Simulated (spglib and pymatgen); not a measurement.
Space group P2₁/c (No. 14); a = 4.495 Å, b = 12.311 Å, c = 6.926 Å, α = γ = 90.00°, β = 111.69°

```tsv
atom	site	symmetry	x	y	z
Eu	4e	1	0.1734	0.5639	0.3066
H	4e	1	0.2033	0.3419	0.4706
S	4e	1	0.5914	0.3547	0.1130
O	4e	1	0.7993	0.4312	0.0513
O	4e	1	0.5272	0.4040	0.2880
O	4e	1	0.7672	0.2532	0.1834
O	4e	1	0.2290	0.0874	0.0383
O	4e	1	0.2965	0.1653	0.4372
```

List all atoms of the conventional cell.

32 atoms, in fractional coordinates:

| atom | x | y | z |
|---|---|---|---|
| Eu | 0.1734 | 0.5639 | 0.3066 |
| Eu | 0.1734 | 0.9361 | 0.8066 |
| Eu | 0.8266 | 0.0639 | 0.1934 |
| Eu | 0.8266 | 0.4361 | 0.6934 |
| H | 0.2033 | 0.1581 | 0.9706 |
| H | 0.2033 | 0.3419 | 0.4706 |
| H | 0.7967 | 0.6581 | 0.5294 |
| H | 0.7967 | 0.8419 | 0.0294 |
| S | 0.4086 | 0.6453 | 0.8870 |
| S | 0.4086 | 0.8547 | 0.3870 |
| S | 0.5914 | 0.1453 | 0.6130 |
| S | 0.5914 | 0.3547 | 0.1130 |
| O | 0.2007 | 0.5688 | 0.9487 |
| O | 0.2007 | 0.9312 | 0.4487 |
| O | 0.7993 | 0.0688 | 0.5513 |
| O | 0.7993 | 0.4312 | 0.0513 |
| O | 0.4728 | 0.5960 | 0.7120 |
| O | 0.4728 | 0.9040 | 0.2120 |
| O | 0.5272 | 0.0960 | 0.7880 |
| O | 0.5272 | 0.4040 | 0.2880 |
| O | 0.2328 | 0.7468 | 0.8166 |
| O | 0.2328 | 0.7532 | 0.3166 |
| O | 0.7672 | 0.2468 | 0.6834 |
| O | 0.7672 | 0.2532 | 0.1834 |
| O | 0.2290 | 0.0874 | 0.0383 |
| O | 0.2290 | 0.4126 | 0.5383 |
| O | 0.7710 | 0.5874 | 0.4617 |
| O | 0.7710 | 0.9126 | 0.9617 |
| O | 0.2965 | 0.1653 | 0.4372 |
| O | 0.2965 | 0.3347 | 0.9372 |
| O | 0.7035 | 0.6653 | 0.0628 |
| O | 0.7035 | 0.8347 | 0.5628 |

Structure: Materials Project mp-560128, relaxed with DFT. (spglib and pymatgen; tolerance 0.01 Å.)
